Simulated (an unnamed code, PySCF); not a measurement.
Molecule: BeF, net charge 1, singlet state. 
Coordinates optimised at B3LYP-D3(BJ)/def2-TZVP (unnamed code):
```xyz
2

Be     0.0000     0.0000    -0.9158
F      0.0000     0.0000     0.4070
```
Charge +1, spin multiplicity 1.

Property: vertical ionisation energy (to the doublet state of charge +2; each state is the SCF solution reached for its spin), in eV. Cores are frozen in the correlated levels unless marked. UHF or UKS for open shells. No spin-orbit coupling. No relativistic terms. Basis-set limits of correlation are two-point, X^-3; Hartree-Fock from the larger set.

| level | program | vertical ionisation energy (eV) |
|---|---|---|
| r2SCAN/def2-TZVPD | unnamed code | 23.17 |
| PBE0/def2-TZVPD | unnamed code | 23.17 |
| BHLYP/def2-TZVPD | unnamed code | 22.88 |
| CAM-B3LYP/def2-TZVPD | unnamed code | 23.44 |
| CCSD(T)/def2-SVPD | unnamed code | 23.13 |
| CCSD(T)/def2-TZVPPD | unnamed code | 23.05 |
| CCSD(T)/CBS(def2-TZVPPD,def2-QZVPPD) | unnamed code | 23.27 |

For comparison, minus the highest occupied orbital energy (PySCF): 17.50 eV at BP86/def2-TZVPD, 19.32 eV at PBE0/def2-TZVPD, 20.28 eV at MN15/def2-TZVPD.
